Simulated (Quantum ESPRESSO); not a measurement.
```yaml
crystal:
  lattice:
    - [0.00000, 6.18515, 6.18515]
    - [6.18515, 0.00000, 6.18515]
    - [6.18515, 6.18515, 0.00000]
  atoms:
    - { symbol: Cs, position: [0.75000, 0.75000, 0.75000] }
    - { symbol: Cs, position: [0.25000, 0.25000, 0.25000] }
    - { symbol: Cs, position: [0.50000, 0.50000, 0.50000] }
    - { symbol: Tl, position: [0.00000, 0.00000, 0.00000] }
    - { symbol: Br, position: [0.77484, 0.22516, 0.22516] }
    - { symbol: Br, position: [0.22516, 0.77484, 0.77484] }
    - { symbol: Br, position: [0.22516, 0.77484, 0.22516] }
    - { symbol: Br, position: [0.77484, 0.22516, 0.77484] }
    - { symbol: Br, position: [0.22516, 0.22516, 0.77484] }
    - { symbol: Br, position: [0.77484, 0.77484, 0.22516] }
```
The cell comes from the Materials Project (a computed structure). It is Cs3TlBr6 in Fm-3m; whether this form has been observed was not checked. Stability against distortions was not tested.

A lattice sum over point charges, one formal value an element (Cs +1, Tl +3, Br -1), with no Sternheimer factor, costs far less than a self-consistent run. Taken along the main axis of each site's self-consistent tensor, it gives:

```
site                          V along that axis, point charges (a.u.)
----------------------------  ---------------------------------------
Br (atoms 5, 6, 7, 8, 9, 10)                                    0.035
```

Problem. How do the values of a PBE PAW density (pw.x of a modified build of Quantum ESPRESSO, JTH datasets) with the all-electron reconstruction of Petrilli and co-workers compare?

Solution. 
```csv
site,"Vzz, PAW (a.u.)",PAW over point charges
Br,2.842,81
```
  Cores are frozen. Against all-electron runs on small test molecules, this scheme's |Vzz| missed by −5 % on Br.
